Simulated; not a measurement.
The pair A = C2H4 (SMILES C=C) (first 6 atoms), B = PH3 (SMILES P); geometry from B3LYP-D3(BJ)/def2-TZVP.
(charge 0, multiplicity 1):
```csv
atom,x (Å),y (Å),z (Å)
C,0.2795,0.5627,-0.1074
C,-0.0663,-0.6965,-0.3321
H,1.3027,0.8435,0.1097
H,-0.4466,1.3660,-0.1268
H,-1.0908,-0.9766,-0.5457
H,0.6603,-1.4997,-0.3091
P,-0.2673,0.2570,3.3228
H,-1.4615,-0.2742,2.7763
H,0.4880,-0.9072,3.0377
H,-0.5793,-0.1572,4.6458
```

Frozen-core correlation. MP2 and its Hartree–Fock in aug-cc-pV(T+d)Z are density fitted.

Codes used: unnamed code (Gaussian basis) for Hartree–Fock, density functionals and correlated methods. Each number belongs to the level named beside it.

The counterpoise-corrected interaction energy is E(AB) − E(A in the pair's basis) − E(B in the pair's basis). Total energies (hartree):

| level | AB | A in the pair's basis | B in the pair's basis |
|---|---|---|---|
| HF/aug-cc-pV(D+d)Z | -420.5200663 | -78.0438906 | -342.4776850 |
| MP2/aug-cc-pV(D+d)Z | -420.9506495 | -78.3286429 | -342.6201791 |
| HF/aug-cc-pV(T+d)Z | -420.5538801 | -78.0649188 | -342.4905047 |
| MP2/aug-cc-pV(T+d)Z | -421.0708073 | -78.4045772 | -342.6639738 |
| CCSD(T)/aug-cc-pV(D+d)Z | -421.0251816 | -78.3688767 | -342.6549177 |

### Question
Work out the counterpoise-corrected interaction energy at the basis-set limit: extrapolate the MP2 correlation part as X⁻³, take Hartree–Fock from the larger set, and add the CCSD(T) − MP2 difference of aug-cc-pV(D+d)Z.

### Answer

1. Differences (1 hartree = 627.509 kcal/mol): HF/aug-cc-pV(D+d)Z 0.947; MP2/aug-cc-pV(D+d)Z -1.147; HF/aug-cc-pV(T+d)Z 0.968; MP2/aug-cc-pV(T+d)Z -1.416; CCSD(T)/aug-cc-pV(D+d)Z -0.871.
2. Correlation parts, MP2 less HF: -2.094 in aug-cc-pV(D+d)Z (X = 2), -2.384 in aug-cc-pV(T+d)Z (X = 3).
3. Limit (3³·(-2.384) − 2³·(-2.094))/(3³ − 2³) = -2.507; with HF/aug-cc-pV(T+d)Z it gives -1.538.
4. CCSD(T) less MP2 in aug-cc-pV(D+d)Z: 0.276.
Result: -1.26 kcal/mol, against -1.15 at MP2/aug-cc-pV(D+d)Z. It is an estimate of this method's limit, not of the exact value.

The program is a code for electronic structure.
